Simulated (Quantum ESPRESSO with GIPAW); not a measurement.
# 19F shielding across the range from CaF2 to BaF2

Ordered cells of 24 atoms, built on the structure of CaF2, stand for the alloy; x is the share of Ca sites taken by Ba. GIPAW with PBEsol and plane-wave PAW files from pslibrary 1.0.0 recipes (Ca spn, F n, Ba spn), cutoffs 55 and 330 Ry, a 2×2×2 mesh in every shielding run (Quantum ESPRESSO with GIPAW, a patched development version), without spin-orbit coupling. Atoms and cell are relaxed in pw.x for each member. The cells were built for this series from an entry of the Crystallography Open Database, taken as a prototype, and need not be stable phases. Of the 14 members planned, 6 did not finish or missed the checks on convergence and the f-sum rule, and are not shown. The shielding is averaged over all F atoms of a cell.

```
    cell  space group      x  mean bond at F (Å)  spread over F sites (ppm)  mean σ_iso of F (ppm)
    CaF2        Fm-3m  0.000               2.342                        0.0                  197.2
BaCa7F16        Fm-3m  0.125               2.388                       42.2                  182.3
 BaCa3F8        Pm-3m  0.250               2.432                        0.0                  168.1
  BaCaF4       P4/mmm  0.500               2.511                        0.0                  146.9
  BaCaF4        Fd-3m  0.500               2.515                      174.4                  148.9
 Ba3CaF8        Pm-3m  0.750               2.588                        0.0                      ?
Ba7CaF16        Fm-3m  0.875               2.627                       45.3                  124.9
    BaF2        Fm-3m  1.000               2.661                        0.0                  119.0
```

**Task.** Fit mean σ_iso of F against x, the share of Ca sites taken by Ba; judge whether a straight line is enough, and predict the withheld row (x = 0.750).

1. The 7 known rows give Σx = 3.250, Σy = 1087.3, Σx² = 2.343750 and Σxy = 441.0000.

2. Slope b = (nΣxy − ΣxΣy)/(nΣx² − (Σx)²) = -76.445 and intercept a = (Σy − bΣx)/n = 190.821 ppm.

3. Residuals y − a − bx, in the order of the table: +6.4, +1.0, -3.6, -5.7, -3.7, +1.0, +4.6 ppm; r.m.s. 4.2 ppm, R² = 0.975. They bend, and a quadratic term takes most of them away: y = 196.62576 − 119.3857 x + 42.20723 x², r.m.s. 0.83 ppm.

4. At x = 0.750, inside the fitted range, the line gives 133.5 ppm and the parabola 130.8 ppm.

5. The run gives 130.6 ppm. The line misses by +2.9 ppm, the parabola by +0.2 ppm; that is within twice the r.m.s. of the parabola. Verdict: a line is not enough; the parabola both fits and predicts better.

The term in x² is a bowing: halfway between x = 0 and 1 the parabola lies 11 ppm below the straight chord between those ends. Two arrangements at the same x differ by up to 2.0 ppm, which no function of x can follow. Within one cell the sites spread over as much as 174 ppm: a random alloy shows a broad or split line. Semilocal functionals tend to put the empty d states of Ca too low, which overstates the deshielding of F next to it. The macroscopic shape term is left out. It is common to all sites of a cell; for a sphere, judged roughly from the xx and yy parts of the valence susceptibility, it lies between 8.2 and 9.2 ppm in these runs.

Measured cost of this study's runs, whether or not they are used above (PBEsol, 24 atoms, k-mesh 2×2×2, cutoff 55 Ry), on shared hosts:

| program | run | formula | hardware | runs | wall time |
| --- | --- | --- | --- | --- | --- |
| Quantum ESPRESSO's pw.x | cell relaxation | BaF2 | 4 MPI ranks of Arm Neoverse N1 | 1 | 21 min |
| Quantum ESPRESSO's pw.x | SCF | BaF2 | 4 MPI ranks of Arm Neoverse N1 | 1 | 3.8 min |
| Quantum ESPRESSO's gipaw.x | NMR shieldings | BaF2 | 4 MPI ranks of Arm Neoverse N1 | 1 | 33 min |
| Quantum ESPRESSO's pw.x | cell relaxation | Ba7CaF16 | 4 MPI ranks of Arm Neoverse V2 | 1 | 22 min |
| Quantum ESPRESSO's pw.x | SCF | Ba7CaF16 | 4 MPI ranks of Arm Neoverse V2 | 1 | 2.2 min |
| Quantum ESPRESSO's gipaw.x | NMR shieldings | Ba7CaF16 | 4 MPI ranks of Arm Neoverse V2 | 1 | 23 min |
| Quantum ESPRESSO's pw.x | cell relaxation | various | 4 MPI ranks of Arm Neoverse V1 | 5 | 10 to 26 min each |
| Quantum ESPRESSO's pw.x | SCF | various | 4 MPI ranks of Arm Neoverse V1 | 5 | 2.7 to 3.6 min each |
| Quantum ESPRESSO's gipaw.x | NMR shieldings | various | 4 MPI ranks of Arm Neoverse V1 | 5 | 19 to 37 min each |
| Quantum ESPRESSO's pw.x | cell relaxation | BaCaF4 | 4 MPI ranks of AMD EPYC 9B45 (Zen 5) | 1 | 11 min |
| Quantum ESPRESSO's pw.x | SCF | BaCaF4 | 4 MPI ranks of AMD EPYC 9B45 (Zen 5) | 1 | 86 s |
| Quantum ESPRESSO's gipaw.x | NMR shieldings | BaCaF4 | 4 MPI ranks of AMD EPYC 9B45 (Zen 5) | 1 | 12 min |

Each time is that of one step. Some steps read the files of earlier runs, which need not all be listed here.

[Logs are printed without paths, hosts, clocks, repeated set-up lines and the standing remarks that a program may print on its own settings, such as how far it seeks lower states.]

[Hosts, paths, dates, database ids (printed as entryN), source tags and the programs' standing remarks are cut or masked in the printed files.]

[This study's Quantum ESPRESSO runs used a patched development version (8.0dev).]
